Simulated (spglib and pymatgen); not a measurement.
An unreduced description of a crystal follows.

```
Y4Zn5Ge6
1.0
   -2.12151    -9.36220    15.34893
    4.24302     0.00000    15.34893
    2.12151     9.36220     0.00000
Ge Y Zn
12 8 10
Direct
  0.84597   0.53271   0.54454
  0.09067   0.07691   0.70084
  0.48437   0.39431   0.45974
  0.40727   0.52341   0.12444
  0.55767   0.74101   0.83964
  0.12467   0.53101   0.82664
  0.32907   0.19121   0.71064
  0.61267   0.18601   0.00464
  0.28447   0.73581   0.57684
  0.75967   0.39601   0.73164
  0.81747   0.85011   0.88124
  0.02707   0.40361   0.98384
  0.33997   0.94521   0.21354
  0.80337   0.98181   0.60374
  0.20127   0.13881   0.68764
  0.05187   0.78821   0.23944
  0.68577   0.79571   0.85834
  0.85017   0.13131   0.35154
  0.52547   0.99641   0.29664
  0.09127   0.93061   0.99404
  0.49757   0.66301   0.93554
  0.89317   0.61871   0.41974
  0.20307   0.39791   0.17124
  0.99037   0.31361   0.12714
  0.54287   0.11521   0.07644
  0.39657   0.26401   0.63254
  0.57187   0.52911   0.27764
  0.34627   0.81181   0.48664
  0.19057   0.61341   0.72774
  0.70357   0.30831   0.85094
```

**Question.** Find the space group, the conventional cell and the occupied Wyckoff positions.

**Answer.** Orthorhombic, point group mm2, Pearson symbol oS60; the primitive cell holds 30 atoms. Sites, in one of the equivalent choices of origin:

Space group Cmc2₁ (No. 36); a = 4.243 Å, b = 18.724 Å, c = 15.349 Å, α = β = γ = 90.00°

```csv
atom,site,symmetry,x,y,z
Y,4a,m..,0.0000,0.0183,0.7370
Y,4a,m..,0.0000,0.1753,0.1821
Y,4a,m..,0.0000,0.1678,0.5407
Y,4a,m..,0.0000,0.0329,0.0003
Zn,4a,m..,0.0000,0.6552,0.0103
Zn,4a,m..,0.0000,0.6995,0.3616
Zn,4a,m..,0.0000,0.3501,0.2182
Zn,4a,m..,0.0000,0.1517,0.8641
Zn,4a,m..,0.0000,0.5656,0.4212
Ge,4a,m..,0.0000,0.2277,0.0019
Ge,4a,m..,0.0000,0.5692,0.1435
Ge,4a,m..,0.0000,0.2225,0.7235
Ge,4a,m..,0.0000,0.4401,0.0915
Ge,4a,m..,0.0000,0.4325,0.3665
Ge,4a,m..,0.0000,0.1134,0.3546
```

The structure is the DFT-relaxed one (GGA, GGA+U or r2SCAN) of Materials Project entry mp-1194159. Analysis: spglib and pymatgen, 0.01 Å.
